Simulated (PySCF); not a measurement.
Gas-phase reaction: 2 SnH3F = 2 SnH2 + F2 + 2 H

Computed with PySCF and rigid-rotor harmonic-oscillator thermochemistry at 1 bar. † marks an energy on the PBE0/def2-TZVP geometry and frequencies. CCSD(T) freezes the core. Open shells (unrestricted): H (multiplicity 2); the rest are closed-shell singlets. Sn: scalar-relativistic def2 core potential, no spin-orbit coupling. SnH3F, SnH2: computed as isolated molecules; such fragments, hydroxides, amides, oligomers or adducts are transient or little studied in the gas. CCSD(T) isn't extrapolated to the basis-set limit.

CCSD(T)/def2-TZVPP† gives ΔH°(298 K) = 1223 kJ.

### Question
What do ωB97M-V/def2-TZVP†, r2SCAN/def2-TZVP†, ωB97X-V/def2-TZVP† give?

### Answer
ωB97M-V/def2-TZVP†: 1226 kJ; r2SCAN/def2-TZVP†: 1231 kJ; ωB97X-V/def2-TZVP†: 1243 kJ. For scale, ΔH°(298 K) is 1223 kJ at this level, 1226 kJ at ωB97M-V/def2-TZVP†, and runs from 939 to 1278 kJ over the 18 levels computed.
